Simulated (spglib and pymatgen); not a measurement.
```cif
data_Cs8F24Na4Ru4
_chemical_formula_sum 'Cs8 Na4 Ru4 F24'
_space_group_name_H-M_alt 'Fm-3m'
_space_group_IT_number 225
_space_group_name_Hall '-F 4 2 3'
_cell_length_a 8.90536
_cell_length_b 8.90536
_cell_length_c 8.90536
_cell_angle_alpha 90.000
_cell_angle_beta 90.000
_cell_angle_gamma 90.000
loop_
_atom_site_label
_atom_site_type_symbol
_atom_site_symmetry_multiplicity
_atom_site_Wyckoff_symbol
_atom_site_fract_x
_atom_site_fract_y
_atom_site_fract_z
_atom_site_occupancy
Cs1 Cs 8 c 0.25000 0.25000 0.25000 1
Na1 Na 4 b 0.50000 0.50000 0.50000 1
Ru1 Ru 4 a 0.00000 0.00000 0.00000 1
F1 F 24 e 0.00000 0.00000 0.22964 1
```

**Question.** How many optical modes are there at Γ, of which symmetry, and which show in IR and Raman spectra?

**Answer.** Point group m-3m, 10 atoms in the primitive cell, 30 modes. Γ = A1g + Eg + T1g + 2T2g + 5T1u + T2u. Acoustic: T1u. IR active: 4T1u. Raman active: A1g + Eg + 2T2g. Silent: T1g + T2u. (Labels as in phonopy's character tables, standard setting.)

Coordinates from mp-1112013 of the Materials Project (computed, not measured). By spglib and pymatgen, symprec 0.01 Å.
